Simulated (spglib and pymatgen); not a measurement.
Mg3TiNi2: cubic, a = 11.5459 Å, b = 11.5459 Å, c = 11.5459 Å, α = 90.00°, β = 90.00°, γ = 90.00°.

Task: Give the spacings of the planes (-2 1 3) and (023) and the angle between them.

Result: d(-2 1 3) = 3.086 Å, d(023) = 3.202 Å, angle between normals 35.4°; both lie in the zone [-3 6 -4].

Task: Give the spacings of the planes (1 0 -1) and (212) and the angle between them.

Result: d(1 0 -1) = 8.164 Å, d(212) = 3.849 Å, angle between normals 90.0°; both lie in the zone [1 -4 1].

Task: Compute d for (-1 0 3) and (203) and their interplanar angle.

Result: d(-1 0 3) = 3.651 Å, d(203) = 3.202 Å, angle between normals 52.1°; both lie in the zone [010].

Coordinates from mp-1191806 of the Materials Project (computed, not measured). By spglib and pymatgen, symprec 0.01 Å.
